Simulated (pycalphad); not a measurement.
CALPHAD calculation (pycalphad, COST 507 light-alloy database (1999)), 1 atm. The data set is of 1999 and partly superseded. Amounts are mole fractions of atoms.

Problem. Give the equilibrium state of Zn-20.53Cu (wt.%) at 177 °C.

Solution. HCP_A3, fraction 0.939, with 19.7 Cu wt.%; CUZN_GAMMA, fraction 0.061, with 33.5 Cu wt.%.

Database names, with the compositions (at.%) that they take in these runs: CUZN_GAMMA: Zn 64-67 Cu 33-36. HCP_A3 is hcp. In Cu-Zn the hcp model also describes the ε phase near CuZn₄.
